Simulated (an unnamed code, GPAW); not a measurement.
# How CuAgS2 (model structure) absorbs and reflects light, part 2 of 3

Aim: the dielectric function of CuAgS2 (model structure), and the optical constants that follow from it. The structure is a model built here, which may or may not match a known phase. It was built so: All O replaced by S in the C2/m structure of CuAgO2. The cell is first relaxed with the unnamed code.

GPAW 26.7.0; DFT, PBE, plane-wave PAW (GPAW data sets), scalar-relativistic, RPA, optical limit.

So far: Set-up; Relaxation.

### 3. Ground state

The self-consistent density comes first; it also tells whether there is a gap, which decides the occupations and the need for a Drude term.

This step: DFT, PBE, plane-wave PAW (GPAW data sets), scalar-relativistic, ground state (GPAW 26.7.0).

gs.py reads:

```python
from ase import Atoms
from ase.dft.bandgap import bandgap
from gpaw import GPAW, PW, FermiDirac

atoms = Atoms(['Ag', 'Cu', 'S', 'S'],
              cell=[[3.846622370100, -1.702268458900, -0.031287031200],
                    [3.846622370100, 1.702268458900, -0.031287031200],
                    [-2.353916497600, 0.000000000000, 5.826565521100]],
              scaled_positions=[[0.000000000000, 0.000000000000, 0.000000000000],
                                [0.500000000000, 0.500000000000, 0.500000000000],
                                [0.844936269200, 0.844936269200, 0.273462999000],
                                [0.155063730800, 0.155063730800, 0.726537001000]],
              pbc=[True, True, True])
atoms.calc = GPAW(mode=PW(450), xc='PBE', kpts={'size': (7, 7, 4), 'gamma': True},
                  occupations=FermiDirac(0.05), maxiter=150, txt='gs.txt')
print('energy (eV)', atoms.get_potential_energy())
print('Fermi level (eV)', atoms.calc.get_fermi_level())
print('valence electrons', atoms.calc.get_number_of_electrons())
print('gap (eV)', bandgap(atoms.calc, output=None)[0])
print('direct gap (eV)', bandgap(atoms.calc, direct=True, output=None)[0])
atoms.calc.write('gs.gpw')
```

On the command line:

```bash
> OMP_NUM_THREADS=1 python gs.py
```

Numbers of over 12 decimals in the logs are rounded to 6 here.

The log of the run:

```text
__  _  _
 | _ |_)|_||  |
 |__||  | ||/\| - 26.7.0

Versions:
  Python: 3.12.14
  ASE:    3.29.0
  Numpy:  2.5.5
  Scipy:  1.18.1
  Libxc:  7.0.0

Input parameters:
  mode=PW(ecut=450.000000),
  kpts=MonkhorstPack(size=(7, 7, 4), gamma=True),
  maxiter=150,
  occupations=Occupations(name='fermi-dirac', width=0.05, fixmagmom=False),
  xc=XC(name='PBE')

Diagonalizing LCAO Hamiltonian
Converting LCAO to pw mode

       S

              Cu

                      S

        Ag

Atoms  # Å, Bohr magnetons
|   | symbol |         x |         y |        z |    initial magnetic moments |
| 0 |     Ag |  0.000000 |  0.000000 | 0.000000 | ( 0.0000,  0.0000,  0.0000) |
| 1 |     Cu |  2.669664 |  0.000000 | 2.881996 | ( 0.0000,  0.0000,  0.0000) |
| 2 |      S |  5.856592 | -0.000000 | 1.540479 | ( 0.0000,  0.0000,  0.0000) |
| 3 |      S | -0.517264 |  0.000000 | 4.223512 | ( 0.0000,  0.0000,  0.0000) |

Unit cell  # Å
| periodic |         x |         y |         z |  lengths |     angles |
|      yes |  3.846622 | -1.702268 | -0.031287 | 4.206566 | 110.452309 |
|      yes |  3.846622 |  1.702268 | -0.031287 | 4.206566 | 110.452309 |
|      yes | -2.353916 |  0.000000 |  5.826566 | 6.284090 |  47.740817 |

Number of symmetries: 4
Symmetry operations  # r_c * U_cc + t_c -> r_c
|   | kind |            matrix            |
| 0 |  E   |  1, 0, 0,  0, 1, 0,  0, 0, 1 |
| 1 |  σ   |  0, 1, 0,  1, 0, 0,  0, 0, 1 |
| 2 |  C2  |  0,-1, 0, -1, 0, 0,  0, 0,-1 |
| 3 |  i   | -1, 0, 0,  0,-1, 0,  0, 0,-1 |

BZ-sampling:
  Number of BZ points: 196
  Number of IBZ points: 60

  Monkhorst-Pack size: [7, 7, 4]
  Monkhorst-Pack shift: [0.0, 0.0, 0.125]

K-points  # in reciprocal-cell coordinates
|     |                                coordinates |     weight |
|   0 | (  0.00000000,   0.00000000,   0.00000000) | 0.00510204 |
|   1 | (  0.00000000,   0.00000000,   0.25000000) | 0.01020408 |
|   2 | (  0.00000000,   0.00000000,   0.50000000) | 0.00510204 |
|   3 | (  0.14285714,  -0.14285714,   0.00000000) | 0.01020408 |
|   4 | (  0.14285714,  -0.14285714,   0.25000000) | 0.02040816 |
|   5 | (  0.14285714,  -0.14285714,   0.50000000) | 0.01020408 |
|   6 | (  0.14285714,   0.00000000,  -0.25000000) | 0.02040816 |
|   7 | (  0.14285714,   0.00000000,   0.00000000) | 0.02040816 |
|   8 | (  0.14285714,   0.00000000,   0.25000000) | 0.02040816 |
|   9 | (  0.14285714,   0.00000000,   0.50000000) | 0.02040816 |
| ... |                                            |            |
|  59 | (  0.42857143,   0.42857143,   0.50000000) | 0.01020408 |

Plane wave coefficients: 1664
Cutoff: 450.000000 eV

Spin-components: 1 (collinear spins)
Bands:           28
Projectors:      22
Spin-degeneracy: 2
Datatype:        complex128

Parallelization:
  kpt:    1
  domain: 1
  band:   1

Density:
  Valence electrons: 40.0
  Components: 1
  Grid points: [21 21 32]
  Charge: 0.0  # |e|

Potential:
  Grid points: [21 21 32]

species:
  Ag:
    name:    Silver
    id:
    Z:       47.0
    valence: 17
    core:    30
    charge:  0.0  # [|e|]
    compensation charges:
      type: gauss
      rc: 0.40  # [Å]
      lmax: 2
    cutoffs:
      filter: 2.35  # [Å]
      core: 2.19  # [Å]
    projectors
    | kind |    occ | energy [eV] | rcut [Å] |
    |   5s |  1.000 |      -4.401 |    1.286 |
    |   4p |  6.000 |     -58.577 |    1.328 |
    |   5p |  0.000 |      -0.738 |    1.328 |
    |   4d | 10.000 |      -7.446 |    1.180 |
    |    s |        |      22.811 |    1.286 |
    |    d |        |      19.766 |    1.180 |

    Using partial waves for Ag as LCAO basis

  Cu:
    name:    Copper
    id:
    Z:       29.0
    valence: 11
    core:    18
    charge:  0.0  # [|e|]
    compensation charges:
      type: gauss
      rc: 0.33  # [Å]
      lmax: 2
    cutoffs:
      filter: 2.06  # [Å]
      core: 2.43  # [Å]
    projectors
    | kind |    occ | energy [eV] | rcut [Å] |
    |   4s |  1.000 |      -4.609 |    1.164 |
    |   4p |  0.000 |      -0.698 |    1.164 |
    |   3d | 10.000 |      -5.039 |    1.058 |
    |    s |        |      22.603 |    1.164 |
    |    p |        |      26.513 |    1.164 |
    |    d |        |      22.172 |    1.058 |

    Using partial waves for Cu as LCAO basis

  S:
    name:    Sulfur
    id:
    Z:       16.0
    valence: 6
    core:    10
    charge:  0.0  # [|e|]
    compensation charges:
      type: gauss
      rc: 0.24  # [Å]
      lmax: 2
    cutoffs:
      filter: 1.77  # [Å]
      core: 1.66  # [Å]
    projectors
    | kind |    occ | energy [eV] | rcut [Å] |
    |   3s |  2.000 |     -17.254 |    0.974 |
    |   3p |  4.000 |      -7.008 |    0.979 |
    |    s |        |       9.957 |    0.974 |
    |    p |        |      20.203 |    0.979 |
    |    d |        |       0.000 |    0.900 |

    Using partial waves for S as LCAO basis

Reference energy: -211334.517990  # eV

eigensolver:
  PPCG
  Converge bands: occupied
  niter=2

density mixing:
  MSR1-Mixer
  Pratt-step length: 0.05
  Maximum mixing coefficient: 0.75
  Old densities: 10
  SVD Regularization: 0.005
  Good broyden scale: 1.0
  Trust region scale: 1.0
  Backstep threshold: 4.0
  History deletion threshold: 6.0
  Fourier metric: weight=20.0, sigma=0.015

occupation numbers:
  Fermi-Dirac:
    width: 0.0500  # eV

poisson solver:
  ecut: 3600.000000  # eV

xc functional:
  name: PBE with 2 nearest neighbor stencil

convergence criteria:
- Maximum [total energy] change in last 3 cyles: 0.0005 eV / valence electron
- Maximum integral of absolute [dens]ity change: 0.0001 electrons / valence electron
- Maximum integral of absolute [eigenst]ate change: 4e-08 eV^2 / valence electron
maximum number of iterations: 150

SCF iterations
|iter     |      energy | eigst |  dens |
|iter:   1||  -17.911511 | +0.11 |       |
|iter:   2||  -16.163546 | -1.34 | -1.05 |
|iter:   3||  -15.106714 | -1.42 | -1.21 |
|iter:   4||  -14.979398 | -2.20 | -1.52 |
|iter:   5||  -14.962401 | -3.67 | -1.75 |
|iter:   6||  -14.953931 | -3.60 | -1.95 |
|iter:   7||  -14.953799c| -4.97 | -2.84 |
|iter:   8||  -14.953798c| -6.20 | -3.44 |
|iter:   9||  -14.953800c| -6.92 | -3.87 |
|iter:  10||  -14.953801c| -8.09c| -4.51c|

Converged in 10 steps
Energy contributions relative to reference atoms: (reference = -211334.517990)

Energy contributions:
  Kinetic:          -5.626934
  Coulomb:           0.634659
  Zero:              0.403850
  External:          0.000000
  Xc:              -10.363667
  Entropy:          -0.003417
  Spinorbit:         0.000000
  ----------------------------
  Free energy:     -14.955509
  Extrapolated:    -14.953801

dipole moment: (-16.563709, -0.000000, -17.881103)  # |e|*Ang

Fermi level: 5.223
Eigenvalues  # (at kpt = [0.000, 0.000, 0.000])
| band index |      eig [eV] | occ [0-2] |
|          0 |       -49.546 |     2.000 |
|        ... |               |           |
|         12 |         2.202 |     2.000 |
|         13 |         2.250 |     2.000 |
|         14 |         2.431 |     2.000 |
|         15 |         2.882 |     2.000 |
|         16 |         3.051 |     2.000 |
|         17 |         3.809 |     2.000 |
|         18 |         4.702 |     2.000 |
|         19 |         5.192 |     1.302 |
|         20 |         6.477 |     0.000 |
|         21 |         7.588 |     0.000 |
|         22 |         8.931 |     0.000 |
|         23 |        11.978 |     0.000 |
|         24 |        12.041 |     0.000 |
|         25 |        13.895 |     0.000 |
|         26 |        14.121 |     0.000 |
|         27 |        14.290 |     0.000 |

No gap
No difference between direct/indirect transitions

--- standard output ---
energy (eV) -14.953801
Fermi level (eV) 5.223245
valence electrons 40.0
gap (eV) 0.0
direct gap (eV) 0.0
```

Numbers from this step:

* energy: -14.95 eV
* Fermi energy: 5.223 eV
* electrons: 40

There are states at the Fermi level within the smearing, so the occupations stay smeared and the carriers get a Drude term.

### 4. Bands for the response

The response needs many more empty bands than the density does.

This step: DFT, PBE, plane-wave PAW (GPAW data sets), scalar-relativistic, bands at fixed density (GPAW 26.7.0).

nscf.py reads:

```python
from ase.dft.bandgap import bandgap
from gpaw import GPAW, FermiDirac

calc = GPAW('gs.gpw').fixed_density(kpts={'size': (10, 10, 6), 'gamma': True}, nbands=63, convergence={'bands': 57},
                                    occupations=FermiDirac(0.05), txt='nscf.txt')
print('gap (eV)', bandgap(calc, output=None)[0])
print('direct gap (eV)', bandgap(calc, direct=True, output=None)[0])
print('top band over the Fermi level (eV)', min(calc.get_eigenvalues(kpt=k)[56] for k in range(len(calc.get_ibz_k_points()))) - calc.get_fermi_level())
calc.write('full.gpw', mode='all')
```

On the command line:

```bash
> OMP_NUM_THREADS=1 python nscf.py
```

The log of the run:

```text
Diagonalizing LCAO Hamiltonian
Converting LCAO to pw mode
convergence criteria:
- Maximum integral of absolute [eigenst]ate change: 4e-08 eV^2 / valence electron
maximum number of iterations: 150

SCF iterations
|iter     |      energy | eigst |  dens |
|iter:   1||             | +3.30 |       |
|iter:   2||             | +2.12 |       |
|iter:   3||             | +0.89 |       |
|iter:   4||             | -0.40 |       |
|iter:   5||             | -1.32 |       |
|iter:   6||             | -2.34 |       |
|iter:   7||             | -3.19 |       |
|iter:   8||             | -4.19 |       |
|iter:   9||             | -5.02 |       |
|iter:  10||             | -5.99 |       |
|iter:  11||             | -6.78 |       |
|iter:  12||             | -7.39 |       |
|iter:  13||             | -7.86c|       |
SCF steps: 13
  __  _  _
 | _ |_)|_||  |
 |__||  | ||/\| - 26.7.0

Versions:
  Python: 3.12.14
  ASE:    3.29.0
  Numpy:  2.5.5
  Scipy:  1.18.1
  Libxc:  7.0.0

Input parameters:
  mode=PW(ecut=450.000000),
  convergence={'bands': 57},
  gpts=array([21, 21, 32]),
  kpts=MonkhorstPack(size=(10, 10, 6), gamma=True),
  maxiter=150,
  nbands=63,
  occupations=Occupations(name='fermi-dirac', width=0.05, fixmagmom=False),
  parallel={},
  xc=XC(name='PBE')

--- standard output ---
gap (eV) 0.0
direct gap (eV) 0.0
top band over the Fermi level (eV) 28.903464
```

(Continued in part 3 of 3.)

[Machine, clock and banner lines and Python warnings are left out of the logs.]

[Logs are printed without paths, hosts, clocks, repeated set-up lines and the standing remarks that a program may print on its own settings, such as how far it seeks lower states.]

[Hosts, paths, dates, database ids (printed as entryN), source tags and the programs' standing remarks are cut or masked in the printed files.]
